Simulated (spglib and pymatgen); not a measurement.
Space group F-43m (No. 216); a = b = c = 8.3234 Å, α = β = γ = 90.00°

```tsv
atom	site	symmetry	x	y	z
Ba	4c	-43m	0.2500	0.2500	0.2500
Sr	4d	-43m	0.7500	0.7500	0.7500
In	4a	-43m	0.0000	0.0000	0.0000
Sb	4b	-43m	0.5000	0.5000	0.5000
O	24f	2.mm	0.0000	0.0000	0.2594
```

Task: Compute the powder pattern for Ag Kα radiation (λ = 0.560885 Å).

Result: Simulated powder pattern, Ag Kα, λ = 0.560885 Å (kinematic, ideal powder, no thermal factors, no anomalous dispersion; the 30 strongest lines at most, above 1 %, up to 2θ = 30°):

| 2θ (°) | d (Å) | I/Imax (%) | hkl |
|---|---|---|---|
| 6.69 | 4.806 | 2.3 | (111) |
| 7.73 | 4.162 | 2.0 | (200) |
| 10.94 | 2.943 | 100 | (220) |
| 12.83 | 2.510 | 1.4 | (311) |
| 13.41 | 2.403 | 1.4 | (222) |
| 15.49 | 2.081 | 34 | (400) |
| 19.00 | 1.699 | 46 | (422) |
| 21.98 | 1.471 | 23 | (440) |
| 24.61 | 1.316 | 22 | (620) |
| 27.00 | 1.201 | 7.9 | (444) |
| 29.21 | 1.112 | 25 | (642) |

The structure is the DFT-relaxed one (GGA, GGA+U or r2SCAN) of Materials Project entry mp-1519864. Worked out with spglib and pymatgen to 0.01 Å.
